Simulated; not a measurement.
**CdS structure problem**

Space group Pm-3m (No. 221); a = 3.4097 Å, b = 3.4097 Å, c = 3.4097 Å, α = 90.00°, β = 90.00°, γ = 90.00°

```json
[
 {"atom": "Cd", "site": "1a", "symmetry": "m-3m", "x": "0.0000", "y": "0.0000", "z": "0.0000"},
 {"atom": "S", "site": "1b", "symmetry": "m-3m", "x": "0.5000", "y": "0.5000", "z": "0.5000"}
]
```

Question: Compute the powder pattern for Ag Kα radiation (λ = 0.560885 Å).

Answer: Simulated powder pattern, Ag Kα, λ = 0.560885 Å (kinematic, ideal powder, no thermal factors, no anomalous dispersion; the 30 strongest lines at most, above 1 %, up to 2θ = 30°):

| 2θ (°) | d (Å) | I/Imax (%) | hkl |
|---|---|---|---|
| 9.44 | 3.410 | 36 | (100) |
| 13.36 | 2.411 | 100 | (110) |
| 16.38 | 1.969 | 12 | (111) |
| 18.94 | 1.705 | 18 | (200) |
| 21.20 | 1.525 | 17 | (210) |
| 23.25 | 1.392 | 39 | (211) |
| 26.90 | 1.206 | 12 | (220) |
| 28.57 | 1.137 | 8.0 | (221)+(300) |

Relaxed structure: PBE, not spin-polarised, no dispersion term. This is a model phase: the elements were set into a structure type, and it need not exist. Analysis: spglib and pymatgen, 0.01 Å.
